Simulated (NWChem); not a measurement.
Species: CH₄F₂SSi; SMILES S[Si](F)(F)C

```xyz
9

C     -1.6748     1.1162     0.0000
Si     0.0154     0.3547     0.0000
F      0.8814     0.8619     1.2883
F      0.8814     0.8619    -1.2883
S     -0.1278    -1.7763     0.0000
H     -2.2431     0.8075     0.8998
H     -1.5935     2.2217     0.0000
H     -2.2431     0.8075    -0.8998
H      1.2250    -1.9435     0.0000
```
Atoms are numbered in this order, from 1.

All runs: NWChem. Structure relaxed at the PBE-D3(BJ)/def2-SVP level. Level: M05-2X/def2-SVP with SMD (1 M gas to 1 M solution), gas-phase geometry. Reactions with the solvent are ignored.

Task: Predict the results for solvent tetrahydrofuran. Quantities: solvation free energy (kcal/mol); cavity-dispersion-structure term (kcal/mol); dipole in solution (D).

Result: The solvation free energy (kcal/mol) is -5.1 and the cavity-dispersion-structure term (kcal/mol) is -0.3. The dipole in solution (D) comes out as 1.56.
